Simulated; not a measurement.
Species: H4InNO2, SMILES `[NH2][In]([OH])[OH]` (charge 0, multiplicity 1).

**Question.** Give a relaxed geometry from PBE-D3(BJ)/def2-TZVP.

**Answer.** This is not unique; one that fits is the end point of this relaxation, one of several conformers (outside a Z-matrix the atoms follow the SMILES, hydrogens last).
Bond lengths (Å): N1–In2 2.061, N1–H5 1.023, N1–H6 1.023, In2–O3 2.005, In2–O4 2.005, O3–H7 0.973, O4–H8 0.973. Angles (°): In2–N1–H5 111.4, In2–N1–H6 111.3, H5–N1–H6 106.7, N1–In2–O3 123.8, N1–In2–O4 124.0, O3–In2–O4 111.6, In2–O3–H7 110.2, In2–O4–H8 110.2.
